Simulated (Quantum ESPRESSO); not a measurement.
**Cost against accuracy: K_POINTS for TlP2H5O8 (P1, 32 atoms in the cell)**

Cell: a = 6.4472 Å, b = 6.4472 Å, c = 9.6090 Å, α = 98.61°, β = 98.61°, γ = 73.87°.

Method: LDA (PZ), GBRV 1.5 ultrasoft (LDA) pseudopotentials (plane waves; Quantum ESPRESSO).

Base settings: ecutwfc = 40 Ry; ecutrho = 200 Ry; occupations = smearing; smearing = marzari-vanderbilt; degauss = 0.0036749 Ry; K_POINTS = automatic 3 3 2 1 1 1; conv_thr = 1e-10 Ry; mixing_beta = 0.4.

Misses are taken against the tightest run, automatic 5 5 4 1 1 1, which need not be fully converged itself. The energy is the free energy per atom.

The count of work is k-points × plane waves × bands × iterations; it is no time, and leaves out set-up, grids and terms that scale otherwise. Core times come from one kind of shared machine and are given to one figure; runs under 30 s give none.

The starting cell comes from a database of published, mostly measured structures (it also holds non-ambient and calculated ones), without a prior relaxation at this level. Its atoms were displaced at random from the sites of space group no. 15. In the base run, forces exceed 1 eV/Å.

The runs (K_POINTS): automatic 1 1 1 1 1 1 | automatic 2 2 1 1 1 1 | automatic 2 2 2 1 1 1 | automatic 3 3 2 1 1 1 | automatic 5 5 3 1 1 1 | automatic 5 5 4 1 1 1.

Problem. Which is the coarsest setting among those run that, with all tighter ones, holds the energy within 1 meV/atom of the reference, and what does it save?

Solution. automatic 2 2 2 1 1 1, off by 0.01 meV/atom; it needs 0.075 of the reference's count of work and about 0.09 of the reference's time.

Problem. For at most 0.05 times the reference's count of work, which run misses the energy least?

Solution. automatic 2 2 1 1 1 1, with a miss of 1.9 meV/atom at a count of 0.040.

```tsv
K_POINTS	energy less reference (meV/atom)	largest difference in the force on any atom (eV/Å)	count of work / reference	core time / reference (rough)
automatic 1 1 1 1 1 1	-5.15	0.100	0.019	0.06
automatic 2 2 1 1 1 1	-1.92	0.065	0.040	0.07
automatic 2 2 2 1 1 1	0.01	0.002	0.075	0.09
automatic 3 3 2 1 1 1	-0.01	0.000	0.18	0.2
automatic 5 5 3 1 1 1	0.00	0.000	0.76	0.7
automatic 5 5 4 1 1 1	0.00	0.000	1.0	1
```
